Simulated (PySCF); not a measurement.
Gas-phase reaction: InF3 + CF → InF + CF3

Energies from PySCF (xtb for GFN2), thermal terms from the rigid-rotor harmonic-oscillator model, ideal gas at 1 bar. † marks an energy on the PBE0/def2-TZVP geometry and frequencies; other levels use their own. CCSD(T) freezes the core. Open shells (unrestricted): CF (multiplicity 2), CF3 (multiplicity 2); the rest are closed-shell singlets. GFN2 has no spin-polarisation term. Spin-orbit splitting is ignored; it lowers the true energy and changes the entropy of CF. In: scalar-relativistic def2 core potential, no spin-orbit coupling. CCSD(T) isn't extrapolated to the basis-set limit.

```tsv
level	ΔH°(298 K), kJ
BLYP/def2-TZVP†	-219
CCSD(T)/def2-SVP†	[?]
GFN2-xTB	-417
M06-2X/def2-TZVP†	-207
PBE/def2-SVP	-290
PBE/def2-TZVP†	-242
PBE0/def2-QZVP†	-233
PBE0/def2-SVP†	[?]
LDA/def2-TZVP†	[?]
ωB97M-V/def2-TZVP†	[?]
ωB97X-V/def2-TZVP†	-194
```

### Question
What belongs in the gaps?

### Answer

- CCSD(T)/def2-SVP†, ΔH°(298 K), kJ: -210
- PBE0/def2-SVP†, ΔH°(298 K), kJ: -290
- LDA/def2-TZVP†, ΔH°(298 K), kJ: -301
- ωB97M-V/def2-TZVP†, ΔH°(298 K), kJ: -199
